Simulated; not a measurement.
A set of cells, compared by their band gap.

Cell A: BiWN3 (P4mm), 5 atoms in the cell; this is a cell whose start was taken from, or built on, an entry of a structure database, and that this text hasn't matched to a measured one; spin state with PBE: run without spin, k-point mesh 10×10×8 on the run's own vectors.
```xyz
5
Lattice="3.8715 0.0000 0.0000 0.0000 3.8715 0.0000 0.0000 0.0000 4.9074" Properties=species:S:1:pos:R:3 pbc="T T T"
Bi     1.9357     1.9357     1.9593
W      0.0000     0.0000     3.9694
N      0.0000     1.9357     3.3381
N      1.9357     0.0000     3.3381
N      0.0000     0.0000     0.8230
```

Cell B: BiWN3 (R3c), 10 atoms in the cell; this is a cell whose start was taken from, or built on, an entry of a structure database, and that this text hasn't matched to a measured one; spin state with PBE: run without spin, k-point mesh 8×8×8 on the run's own vectors.
```
BiWN3
1.0
    2.84173     1.64067     4.78469
   -2.84173     1.64067     4.78469
    0.00000    -3.28135     4.78469
Bi W N
2 2 6
Cartesian
  0.00000   0.00000   7.40290
  0.00000   0.00000   0.22586
  0.00000   0.00000  11.25817
  0.00000   0.00000   4.08113
 -1.26337   1.14055   3.26142
 -0.35606  -1.66439   3.26142
  1.61943   0.52383   3.26142
  0.35606   1.61696   5.65377
  1.22229  -1.11684   5.65377
 -1.57836  -0.50012   5.65377
```

Computed with an electronic-structure code (plane waves, PAW), the program's default PAW set, cutoff 500 eV. The structures are at rest with PBE; other levels are single points on them. Neutral cells; Fermi-Dirac smearing of at most 0.05 eV in the solids, energies taken to zero width. The lattices are those relaxed with PBE, so at other levels the solids can be strained. The structures are the rest points that the relaxations reached, not proven lowest. Spin-orbit coupling is left out. The d electrons get no Hubbard U. A dispersion term ran beside these levels; it doesn't touch the electrons. Gaps are highest filled to lowest empty Kohn-Sham level on the run's k-point mesh, states of defects and surfaces included; edges off the mesh make the true gap smaller, and under 0.08 eV counts as none; a gap is called direct where the least direct separation is within 0.02 eV of it.

Task: What does r2SCAN give for the band gap of each cell (eV)?

Result: 
| system | r2SCAN |
|---|---|
| A | none |
| B | 1.37 (indirect) |

With r2SCAN the value of B exceeds that of A by 1.37 eV.

The program is a code for electronic structure.
